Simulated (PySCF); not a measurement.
Gas-phase reaction: 3 BH₂F + H + NH₂ → BF₃.NH₃ + B₂H₆

Method: PySCF energies plus ideal-gas RRHO corrections (1 bar). † marks an energy on the PBE0/def2-TZVP geometry and frequencies; other levels use their own. MP2 and CCSD(T) freeze the core. Open shells (unrestricted): H (multiplicity 2), NH₂ (multiplicity 2); the rest are closed-shell singlets. B3LYP is the form with VWN-RPA correlation. Adducts (BF₃.NH₃) have no counterpoise correction, and HF, PBE, BLYP, B3LYP and PBE0 lack dispersion. BH₂F, BF₃.NH₃: computed as isolated molecules; such fragments, hydroxides, amides, oligomers or adducts are transient or little studied in the gas. MP2 isn't extrapolated to the basis-set limit. CCSD(T) isn't extrapolated to the basis-set limit.

```tsv
level	ΔH°(298 K), kJ
B3LYP/def2-TZVP†	-652
BLYP/def2-TZVP†	-626
CCSD(T)/def2-SVP†	-679
HF/def2-TZVP†	…
M06-2X/def2-TZVP†	…
MP2/def2-TZVPP†	-705
PBE/def2-SVP	…
PBE0/def2-QZVP†	-708
PBE0/def2-SVP†	-733
PBE0/def2-TZVP	-710
r2SCAN/def2-TZVP†	…
```

Task: What belongs in the gaps?

Result: 
- HF/def2-TZVP†, ΔH°(298 K), kJ: -465
- M06-2X/def2-TZVP†, ΔH°(298 K), kJ: -708
- PBE/def2-SVP, ΔH°(298 K), kJ: -730
- r2SCAN/def2-TZVP†, ΔH°(298 K), kJ: -710
